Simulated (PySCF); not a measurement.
Gas-phase reaction: 2 SiF3 → SiF4 + SiF2

Energies from PySCF, thermal terms from the rigid-rotor harmonic-oscillator model, ideal gas at 1 bar. 'Table' is the NASA 1993 thermochemical table (part measured, part estimated). After a fit of one offset per element over all species, the range-separated, M06-2X, PBE0/def2-QZVP and CCSD(T)/def2-TZVPP enthalpies, where run, lie to one side of the table for SiF3 (+99 kJ/mol), SiF2 (-43 kJ/mol): a fault of the table's entry, another state or a shared error of the levels is possible; this was not checked at source. † marks an energy on the PBE0/def2-TZVP geometry and frequencies. CCSD(T) freezes the core. Open shells (unrestricted): SiF3 (multiplicity 2); the rest are closed-shell singlets. For this reaction the table lies outside the span of B3LYP, CCSD(T), M06-2X, MP2, PBE0, r2SCAN, ωB97M-V, ωB97X-V in their largest bases here; which side is off was not settled. CCSD(T) isn't extrapolated to the basis-set limit; its ΔH°(298 K) is -253.6 kJ in def2-SVP and -247.8 kJ in def2-TZVPP. The harmonic model lacks anharmonicity and excited electronic states, which grow with temperature; levels with a mode under 35 cm⁻¹ are left out. The table's entry may be an old estimate for SiF3, SiF2 (not checked at source).

log10 K (1 bar standard state):

```json
[
 {"T (K)": "1000", "table": "0.3", "BLYP/def2-TZVP†": "10.6", "CCSD(T)/def2-TZVPP†": "11.6", "M06-2X/def2-TZVP†": "10.7"},
 {"T (K)": "1600", "table": "-0.3", "BLYP/def2-TZVP†": "6.1", "CCSD(T)/def2-TZVPP†": "6.7", "M06-2X/def2-TZVP†": "6.1"},
 {"T (K)": "1800", "table": "-0.4", "BLYP/def2-TZVP†": "5.3", "CCSD(T)/def2-TZVPP†": "5.8", "M06-2X/def2-TZVP†": "5.3"},
 {"T (K)": "2000", "table": "-0.5", "BLYP/def2-TZVP†": "4.6", "CCSD(T)/def2-TZVPP†": "5.1", "M06-2X/def2-TZVP†": "4.6"},
 {"T (K)": "2500", "table": "-0.7", "BLYP/def2-TZVP†": "3.4", "CCSD(T)/def2-TZVPP†": "3.8", "M06-2X/def2-TZVP†": "3.4"}
]
```
Ten kJ in ΔG° is worth 0.52 decades in K at 1000 K and 0.21 at 2500 K.
